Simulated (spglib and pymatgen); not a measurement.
# FeSe2 in Pa-3

Space group Pa-3 (No. 205); a = b = c = 5.7663 Å, α = β = γ = 90.00°

| atom | site | symmetry | x | y | z |
|---|---|---|---|---|---|
| Fe | 4a | .-3. | 0.0000 | 0.0000 | 0.0000 |
| Se | 8c | .3. | 0.3773 | 0.3773 | 0.3773 |

All Se atoms are moved by 0.15 Å along [001], the rest is kept.

Problem. Give the symmetry of the changed crystal and its independent sites.

Solution. Orthorhombic, point group mm2 (order 4, from 24), Pearson symbol oP12. Sites in one of the equivalent settings:

Space group Pca2₁ (No. 29); a = b = c = 5.7663 Å, α = β = γ = 90.00°

```tsv
atom	site	symmetry	x	y	z
Fe	4a	1	0.0000	0.7500	0.0000
Se	4a	1	0.1227	0.1273	0.0967
Se	4a	1	0.1227	0.6273	0.3513
```

Structure: Materials Project mp-1103177, relaxed with DFT. (spglib and pymatgen; tolerance 0.01 Å.)
